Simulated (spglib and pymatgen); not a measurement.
Space group Cmmm (No. 65); a = 3.3612 Å, b = 4.7986 Å, c = 4.6933 Å, α = β = γ = 90.00°

```tsv
atom	site	symmetry	x	y	z
Cd	2c	mmm	0.0000	0.5000	0.5000
Ag	2a	mmm	0.0000	0.0000	0.0000
```

### Question
Expand the sites to the full conventional cell.

### Answer
4 atoms, in fractional coordinates:

| atom | x | y | z |
|---|---|---|---|
| Cd | 0.0000 | 0.5000 | 0.5000 |
| Cd | 0.5000 | 0.0000 | 0.5000 |
| Ag | 0.0000 | 0.0000 | 0.0000 |
| Ag | 0.5000 | 0.5000 | 0.0000 |

The structure is the DFT-relaxed one (GGA, GGA+U or r2SCAN) of Materials Project entry mp-1226716. Worked out with spglib and pymatgen to 0.01 Å.
